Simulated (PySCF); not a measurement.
Gas-phase reaction: InH₃ + C₄H₈ (cis-2-butene) ⇌ InCH₃ + C₃H₈

Method: PySCF energies plus ideal-gas RRHO corrections (1 bar). † marks an energy on the PBE0/def2-TZVP geometry and frequencies; other levels use their own. All species are closed-shell singlets. In: scalar-relativistic def2 core potential, no spin-orbit coupling. InH₃, InCH₃: computed as isolated molecules; such fragments, hydroxides, amides, oligomers or adducts are transient or little studied in the gas.

PBE/def2-SVP gives ΔH°(298 K) = -139 kJ.

### Question
What do r2SCAN/def2-TZVP†, ωB97M-V/def2-TZVP†, M06-2X/def2-TZVP† give?

### Answer
r2SCAN/def2-TZVP†: -133 kJ; ωB97M-V/def2-TZVP†: -128 kJ; M06-2X/def2-TZVP†: -150 kJ. For scale, ΔH°(298 K) is -139 kJ at this level, -128 kJ at ωB97M-V/def2-TZVP†, and runs from -156 to -125 kJ over the 17 levels computed († marks an energy on the PBE0/def2-TZVP geometry).
